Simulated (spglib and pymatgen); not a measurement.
```cif
data_AgSn2Y
_chemical_formula_sum 'Y1 Ag1 Sn2'
_space_group_name_H-M_alt 'P4/mmm'
_space_group_IT_number 123
_space_group_name_Hall '-P 4 2'
_cell_length_a 4.63378
_cell_length_b 4.63378
_cell_length_c 4.38035
_cell_angle_alpha 90.000
_cell_angle_beta 90.000
_cell_angle_gamma 90.000
loop_
_atom_site_label
_atom_site_type_symbol
_atom_site_symmetry_multiplicity
_atom_site_Wyckoff_symbol
_atom_site_fract_x
_atom_site_fract_y
_atom_site_fract_z
_atom_site_occupancy
Y1 Y 1 a 0.00000 0.00000 0.00000 1
Ag1 Ag 1 c 0.50000 0.50000 0.00000 1
Sn1 Sn 2 e 0.00000 0.50000 0.50000 1
```

**Question.** Decompose the zone-centre vibrations into irreducible representations and say which are IR or Raman active.

**Answer.** Point group 4/mmm, 4 atoms in the primitive cell, 12 modes. Γ = 3A2u + B2u + 4Eu. Acoustic: A2u + Eu. IR active: 2A2u + 3Eu. Raman active: none. Silent: B2u. (Labels as in phonopy's character tables, standard setting.)

Structure: Materials Project mp-1216005, relaxed with DFT. Worked out with spglib and pymatgen to 0.01 Å.
